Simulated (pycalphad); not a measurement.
An equivalent pycalphad script:

```python
from pycalphad import Database, equilibrium, calculate, variables as v
import numpy as np
db = Database('COST507.tdb')
comps = ['AL', 'MG', 'LI', 'VA']
phases = ['AL12MG17', 'AL2LI3', 'AL4LI9', 'ALLI', 'ALLIMG_TAU', 'ALMG_BETA', 'ALMG_EPS', 'ALMG_GAMMA', 'BCC_A2', 'FCC_A1', 'HCP_A3', 'LIQUID']
eq = equilibrium(db, comps, phases, {v.X('MG'): 0.165, v.X('LI'): 0.011, v.T: np.arange(1100, 349, -25), v.P: 101325, v.N: 1}, output=['HM', 'SM'])
```

CALPHAD calculation (pycalphad, COST 507 light-alloy database (1999)), 1 atm. The data set is of 1999 and partly superseded. Phase fractions are per mole of atoms. Diffusion is slow at the low end, where real alloys seldom reach equilibrium.

Results at three of the temperatures:

```
T = 875.00 K, P = 101325 Pa, N = 1 mol of atoms
G = -38852 J/mol, H = 24952 J/mol, S = 72.92 J/(mol K)  (SER reference)
chemical potentials (J/mol): Al -35158, Mg -54313, Li -83691
phase             fraction      x(Al)      x(Mg)      x(Li)
LIQUID              1.0000     0.8240     0.1650     0.0110
```

```
T = 825.00 K, P = 101325 Pa, N = 1 mol of atoms
G = -35306 J/mol, H = 20305 J/mol, S = 67.41 J/(mol K)  (SER reference)
chemical potentials (J/mol): Al -32113, Mg -48350, Li -78829
phase             fraction      x(Al)      x(Mg)      x(Li)
LIQUID              0.6692     0.7778     0.2108     0.0113
FCC_A1              0.3308     0.9174     0.0723     0.0103
```

```
T = 425.00 K, P = 101325 Pa, N = 1 mol of atoms
G = -14377 J/mol, H = 2619 J/mol, S = 39.99 J/(mol K)  (SER reference)
chemical potentials (J/mol): Al -12754, Mg -20273, Li -47563
phase             fraction      x(Al)      x(Mg)      x(Li)
FCC_A1              0.6065     0.9629     0.0242     0.0130
ALMG_BETA           0.3869     0.6114     0.3886       none
ALLI                0.0066     0.5263   8.06e-05     0.4736
```

Changes of the phase set, refined by bisection:

| T (°C) | phases above | phases below |
|---|---|---|
| 578.8 | LIQUID | FCC_A1 + LIQUID |
| 444.2 | FCC_A1 + LIQUID | ALMG_BETA + FCC_A1 + LIQUID |
| 444.1 | ALMG_BETA + FCC_A1 + LIQUID | ALMG_BETA + FCC_A1 |
| 182.8 | ALMG_BETA + FCC_A1 | ALLI + ALMG_BETA + FCC_A1 |

Database names, with the compositions (at.%) that they take in these runs: ALMG_BETA: Al 61 Mg 39; ALLI: Al 52 Li 47. FCC_A1 is fcc. An entry "none" or "no" means that the model of the phase leaves that element out.
